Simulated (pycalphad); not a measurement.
Source of the numbers: pycalphad with the COST 507 light-alloy database (1999); pressure 1 atm. The database dates from 1999; later assessments differ in places, in temperatures and in the compounds included.

Molar enthalpy of Al-2.22Zn-0.78Sn (at.%) in equilibrium (SER reference):

```
T (K)  H (kJ/mol)                     phases
-----  ----------  -------------------------
1100        34.42                     liquid
1060        33.15                     liquid
1020        31.88                     liquid
980         30.61                     liquid
960         29.98                     liquid
940         29.34                     liquid
900         19.83               fcc + liquid
860         16.64               fcc + liquid
820         15.00               fcc + liquid
780         13.69               fcc + liquid
740         12.45               fcc + liquid
700         11.24               fcc + liquid
660         10.06               fcc + liquid
620          8.91               fcc + liquid
580          7.77               fcc + liquid
540          6.66               fcc + liquid
500          5.56               fcc + liquid
480          4.97             fcc + bct (Sn)
460          4.43             fcc + bct (Sn)
420          3.38             fcc + bct (Sn)
380          2.31  fcc + bct (Sn) + hcp (Zn)
```

Cooling from 940 K to 480 K, across the freezing range, releases 24.4 kJ/mol, or 854 J/g. The slope is 32 J/(mol K) in the liquid and 27 J/(mol K) just below the solidus, where it includes any heat of precipitation. Liquidus 920 K, solidus 488 K. Changes were sought between steps of 20 K, so a narrower field can be missed.
